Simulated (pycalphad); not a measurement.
All values are pycalphad results on the COST 507 light-alloy database (1999) (1 atm), not direct measurements. The database dates from 1999; later assessments differ in places, in temperatures and in the compounds included. Kinetics are ignored, which matters at the lower temperatures.

Molar enthalpy of Al-68.4Ti (at.%) in equilibrium (SER reference):

| T (K) | H (kJ/mol) | phases |
|---|---|---|
| 2600 | 72.07 | LIQUID |
| 2500 | 67.90 | LIQUID |
| 2400 | 63.73 | LIQUID |
| 2300 | 59.56 | LIQUID |
| 2200 | 55.39 | LIQUID |
| 2100 | 51.22 | LIQUID |
| 2050 | 49.14 | LIQUID |
| 2000 | 47.05 | LIQUID |
| 1950 | 29.97 | BCC_A2 |
| 1900 | 28.18 | BCC_A2 |
| 1800 | 24.69 | BCC_A2 |
| 1700 | 21.29 | BCC_A2 |
| 1600 | 17.99 | BCC_A2 |
| 1500 | 11.02 | HCP_A3 |
| 1400 | 4.05 | ALM_D019 |
| 1300 | 0.36 | ALM_D019 |
| 1200 | -3.20 | ALM_D019 |
| 1100 | -6.65 | ALM_D019 |
| 1000 | -10.01 | ALM_D019 |
| 900 | -13.30 | ALM_D019 |
| 800 | -16.47 | ALM_D019 |
| 700 | -19.51 | ALM_D019 |
| 600 | -22.44 | ALM_D019 |
| 500 | -25.27 | ALM_D019 |

Cooling from 2000 K to 1950 K, across the freezing range, releases 17.1 kJ/mol, or 414 J/g. The slope is 42 J/(mol K) in the liquid and 36 J/(mol K) just below the solidus, where it includes any heat of precipitation. Liquidus 1965 K, solidus 1951 K. Changes were sought between steps of 50 K, so a narrower field can be missed.

Database names, with the compositions (at.%) that they take in these runs: ALM_D019: Ti 68 Al 32. BCC_A2 is bcc; HCP_A3 is hcp.
